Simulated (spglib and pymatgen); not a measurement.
**PrB2ClO4: a form to analyse**

```cif
data_B4Cl2O8Pr2
_chemical_formula_sum 'Pr2 B4 Cl2 O8'
_space_group_name_H-M_alt 'P 1'
_space_group_IT_number 1
_cell_length_a 4.21797
_cell_length_b 6.56562
_cell_length_c 8.09625
_cell_angle_alpha 82.213
_cell_angle_beta 88.979
_cell_angle_gamma 72.105
loop_
_space_group_symop_operation_xyz
  'x, y, z'
loop_
_atom_site_label
_atom_site_type_symbol
_atom_site_fract_x
_atom_site_fract_y
_atom_site_fract_z
_atom_site_occupancy
Pr1 Pr 0.21024 0.03222 0.22167 1
Pr2 Pr 0.78976 0.96778 0.77833 1
B1 B 0.83023 0.65168 0.14687 1
B2 B 0.16977 0.34832 0.85313 1
B3 B 0.43338 0.43752 0.19420 1
B4 B 0.56662 0.56248 0.80580 1
Cl1 Cl 0.85427 0.79701 0.45779 1
Cl2 Cl 0.14573 0.20299 0.54221 1
O1 O 0.36842 0.76429 0.79048 1
O2 O 0.63158 0.23571 0.20952 1
O3 O 0.90519 0.53590 0.82402 1
O4 O 0.09481 0.46410 0.17598 1
O5 O 0.16344 0.15181 0.92087 1
O6 O 0.83656 0.84819 0.07913 1
O7 O 0.51668 0.62796 0.18298 1
O8 O 0.48332 0.37204 0.81702 1
```

**Question.** Find the space group, the conventional cell and the occupied Wyckoff positions.

**Answer.** Triclinic, point group -1, Pearson symbol aP16; the primitive cell holds 16 atoms. Sites, in one of the equivalent choices of origin:

Space group P-1 (No. 2); a = 4.2180 Å, b = 6.5656 Å, c = 8.0962 Å, α = 82.21°, β = 88.98°, γ = 72.11°

```json
[
 {"atom": "Pr", "site": "2i", "symmetry": "1", "x": "0.2102", "y": "0.0322", "z": "0.2217"},
 {"atom": "B", "site": "2i", "symmetry": "1", "x": "0.1698", "y": "0.3483", "z": "0.8531"},
 {"atom": "B", "site": "2i", "symmetry": "1", "x": "0.4334", "y": "0.4375", "z": "0.1942"},
 {"atom": "Cl", "site": "2i", "symmetry": "1", "x": "0.1457", "y": "0.2030", "z": "0.5422"},
 {"atom": "O", "site": "2i", "symmetry": "1", "x": "0.6316", "y": "0.2357", "z": "0.2095"},
 {"atom": "O", "site": "2i", "symmetry": "1", "x": "0.0948", "y": "0.4641", "z": "0.1760"},
 {"atom": "O", "site": "2i", "symmetry": "1", "x": "0.1634", "y": "0.1518", "z": "0.9209"},
 {"atom": "O", "site": "2i", "symmetry": "1", "x": "0.5167", "y": "0.6280", "z": "0.1830"}
]
```

The structure is the DFT-relaxed one (GGA, GGA+U or r2SCAN) of Materials Project entry mp-556450. (spglib and pymatgen; tolerance 0.01 Å.)
